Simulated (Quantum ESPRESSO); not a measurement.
A self-consistent single point of HfS₃ (P2_1/m, 8 atoms in the cell) with Quantum ESPRESSO.

Method of the run: LDA (PW92)+U, PseudoDojo standard norm-conserving (LDA) pseudopotentials (plane waves; Quantum ESPRESSO 7.5).

```xyz
8
Lattice="5.1140 0.0000 0.0000 0.0000 3.5848 0.0000 -1.2012 0.0000 9.0540" Properties=species:S:1:pos:R:3 pbc="T T T"
Hf     0.6781     2.6886     5.8974
Hf     3.2348     0.8962     3.1566
S      4.2644     2.6886     1.6132
S     -0.3516     0.8962     7.4408
S      0.6773     0.8962     4.0571
S      3.2355     2.6886     4.9969
S      1.7086     0.8962     7.4419
S      2.2042     2.6886     1.6121
```

Reference input (self-consistent single point, DFT, LDA (PW92), plane waves, PseudoDojo standard norm-conserving (LDA) pseudopotentials): ecutwfc = 60 Ry; occupations = fixed; potentials = {Hf: Hf.upf, S: S.upf}; K_POINTS = automatic 4 5 2 0 0 0; nbnd = 32; conv_thr = 1e-11 Ry; mixing_beta = 0.7. This run's input differs from it in these lines:

```diff
@@ -39,2 +39,4 @@
 4 5 2  0 0 0
+HUBBARD {ortho-atomic}
+U Hf-5d 2
```

Output (repeated stretches shortened):

```
     Self-consistent Calculation

     iteration #  1     ecut=    60.00 Ry     beta= 0.70

---- Real-time Memory Report at c_bands before calling an iterative solver
           205 MiB given to the printing process from OS
           166 MiB allocation reported by mallinfo(arena+hblkhd)
------------------

     =================== HUBBARD OCCUPATIONS ===================
     ------------------------ ATOM    1 ------------------------
     Tr[ns(  1)] =   2.30011
     eigenvalues:
       0.146  0.218  0.240  0.269  0.276
     ------------------------ ATOM    2 ------------------------
     Tr[ns(  2)] =   2.30011
     eigenvalues:
   [... lines left out ...]
           237 MiB given to the printing process from OS
           207 MiB allocation reported by mallinfo(arena+hblkhd)
------------------

     =================== HUBBARD OCCUPATIONS ===================
     ------------------------ ATOM    1 ------------------------
     Tr[ns(  1)] =   2.76703
     eigenvalues:
       0.169  0.271  0.292  0.320  0.331
     ------------------------ ATOM    2 ------------------------
     Tr[ns(  2)] =   2.76703
     eigenvalues:
       0.169  0.271  0.292  0.320  0.331

     Number of occupied Hubbard levels =    5.5341

     HUBBARD ENERGY =    0.2893  (Ry)
     End of self-consistent calculation

     highest occupied, lowest unoccupied level (ev):     7.3475    8.5678

!    total energy              =    -358.93780453 Ry
     estimated scf accuracy    <          9.4E-12 Ry

     Hubbard energy            =       0.28926280 Ry

     convergence has been achieved in  15 iterations

     Forces acting on atoms (cartesian axes, Ry/au):

     atom    1 type  1   force =    -0.00014741   -0.00000000   -0.00138963
     atom    2 type  1   force =     0.00014741   -0.00000000    0.00138963
     atom    3 type  2   force =     0.01374808   -0.00000000    0.00386663
     atom    4 type  2   force =    -0.01374808   -0.00000000   -0.00386663
     atom    5 type  2   force =     0.00018773   -0.00000000   -0.00241582
     atom    6 type  2   force =    -0.00018773   -0.00000000    0.00241582
   [... lines left out ...]

     Total force =     0.028542     Total SCF correction =     0.000007

          total   stress  (Ry/bohr**3)                   (kbar)     P=      -20.71
  -0.00013756   0.00000000   0.00000149          -20.24        0.00        0.22
   0.00000000  -0.00012862   0.00000000            0.00      -18.92        0.00
   0.00000149   0.00000000  -0.00015620            0.22        0.00      -22.98

   JOB DONE.
```

The run converged in 15 iterations. Against the reference run the pressure goes from -3.51 to -2.07 GPa, the largest force goes from 0.347 to 0.367 eV/Å and the gap on the mesh goes from 0.926 to 1.220 eV. The full log also holds: “c_bands:  1 eigenvalues not converged”.

The starting cell comes from a database of computed structures (which also holds hypothetical and non-ambient phases and stackings), without a prior relaxation at this level. Its lattice was rescaled by a random factor within 2.5 % of one. Spin-orbit coupling is off. Spin polarisation is off. The U value is a test value, and with U on an open shell several self-consistent states can exist.

Cost on one core of a shared machine: roughly 90 s.
